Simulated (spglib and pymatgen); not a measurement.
```cif
data_Er4Fe20P12
_chemical_formula_sum 'Er4 Fe20 P12'
_space_group_name_H-M_alt 'Pnma'
_space_group_IT_number 62
_space_group_name_Hall '-P 2ac 2n'
_cell_length_a 11.77240
_cell_length_b 3.63624
_cell_length_c 10.23429
_cell_angle_alpha 90.000
_cell_angle_beta 90.000
_cell_angle_gamma 90.000
loop_
_atom_site_label
_atom_site_type_symbol
_atom_site_symmetry_multiplicity
_atom_site_Wyckoff_symbol
_atom_site_fract_x
_atom_site_fract_y
_atom_site_fract_z
_atom_site_occupancy
Er1 Er 4 c 0.20450 0.25000 0.91880 1
Fe1 Fe 4 c 0.01190 0.75000 0.29220 1
Fe2 Fe 4 c 0.48990 0.25000 0.40500 1
Fe3 Fe 4 c 0.17620 0.25000 0.21970 1
Fe4 Fe 4 c 0.20100 0.25000 0.62320 1
Fe5 Fe 4 c 0.43320 0.25000 0.03630 1
P1 P 4 c 0.11290 0.25000 0.42130 1
P2 P 4 c 0.37150 0.25000 0.23480 1
P3 P 4 c 0.10420 0.75000 0.10050 1
```

### Question
How many optical modes are there at Γ, of which symmetry, and which show in IR and Raman spectra?

### Answer
Point group mmm, 36 atoms in the primitive cell, 108 modes. Γ = 18Ag + 9B1g + 18B2g + 9B3g + 9Au + 18B1u + 9B2u + 18B3u. Acoustic: B1u + B2u + B3u. IR active: 17B1u + 8B2u + 17B3u. Raman active: 18Ag + 9B1g + 18B2g + 9B3g. Silent: 9Au. (Labels as in phonopy's character tables, standard setting.)

### Question
Can this crystal be polar, piezoelectric or chiral, and how many independent tensor components has it?

### Answer
```
Quantity                                                                                Value
------------------------  -------------------------------------------------------------------
Point group                                                                               mmm
Centre of inversion                                                                       yes
Chiral (Sohncke) group                                                                     no
Spontaneous polarisation                                                            forbidden
Dielectric tensor                                       3 independent; non-zero ε11, ε22, ε33
Piezoelectric tensor                                                                 all zero
Elastic tensor            9 independent; non-zero C11, C12, C13, C22, C23, C33, C44, C55, C66
```

(Cartesian frame: a along x, b in the xy plane; Voigt indices.)

The structure is the DFT-relaxed one (GGA, GGA+U or r2SCAN) of Materials Project entry mp-1200519. Analysis: spglib and pymatgen, 0.01 Å.
